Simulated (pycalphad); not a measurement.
## Effect of Al content in Ce-Al

All values are pycalphad results on the COST 507 light-alloy database (1999) (1 atm), not direct measurements. The database dates from 1999; later assessments differ in places, in temperatures and in the compounds included. Amounts are mole fractions of atoms.

```csv
alloy,liquidus (°C),first solid,solidus (°C),phases at 477 °C
Ce-21.8Al (at.%),676,AL_CEND3H,584,"AL_CEND3H 0.87, fcc 0.13"
Ce-43.6Al (at.%),(withheld),(withheld),(withheld),(withheld)
Ce-87.2Al (at.%),1152,AL11_CEND3H,624,"AL11_CEND3L 0.60, fcc 0.40"
```

### Question
Fill in the missing entries.

### Answer

- Ce-43.6Al (at.%), liquidus (°C): 1134
- Ce-43.6Al (at.%), first solid: AL2_CEND
- Ce-43.6Al (at.%), solidus (°C): 668
- Ce-43.6Al (at.%), phases at 477 °C: AL_CEND 0.74, AL_CEND3H 0.26

Database names, with the compositions (at.%) that they take in these runs: AL_CEND3H: Ce 75 Al 25; AL2_CEND: Al 67 Ce 33; AL_CEND: Ce 50 Al 50; AL11_CEND3H: Al 79 Ce 21; AL11_CEND3L: Al 79 Ce 21.
